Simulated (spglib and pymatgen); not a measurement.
Simulated powder pattern, Fe Kα, λ = 1.93735 Å (kinematic, ideal powder, no thermal factors, no anomalous dispersion; the 14 strongest lines at most, above 1 %, up to 2θ = 90°):

```
2θ (°)  I/Imax (%)
------  ----------
16.88           36
25.19           15
27.60          8.1
27.88           49
31.31          100
33.90           17
35.59           16
40.34           29
44.18           13
46.25           12
47.46          9.4
57.20          7.4
71.29          9.3
73.23          7.9
```

### Question
Which structure gives this pattern?
A. TiH2SO6, P2₁2₁2₁ (No. 19), a = 5.1512 Å, b = 8.7803 Å, c = 10.0112 Å, α = β = γ = 90.00°
B. SmHSO5, P2₁/c (No. 14), a = 4.4936 Å, b = 12.3466 Å, c = 7.0498 Å, α = γ = 90.00°, β = 111.20°
C. Ti4S8Cl6O, C2/c (No. 15), a = 9.6597 Å, b = 17.1155 Å, c = 13.3867 Å, α = γ = 90.00°, β = 107.42°
D. Ti2P2SO12, Cc (No. 9), a = 14.8957 Å, b = 8.5906 Å, c = 8.9244 Å, α = γ = 90.00°, β = 123.90°

### Answer
A, TiH2SO6, P2₁2₁2₁ (No. 19), a = 5.1512 Å, b = 8.7803 Å, c = 10.0112 Å, α = β = γ = 90.00°

Other candidates: SmHSO5, DFT-relaxed, Materials Project mp-1005754; Ti4S8Cl6O, DFT-relaxed, Materials Project mp-558135; Ti2P2SO12, DFT-relaxed, Materials Project mp-2713207.

The structure is the DFT-relaxed one (GGA, GGA+U or r2SCAN) of Materials Project entry mp-505139. By spglib and pymatgen, symprec 0.01 Å.
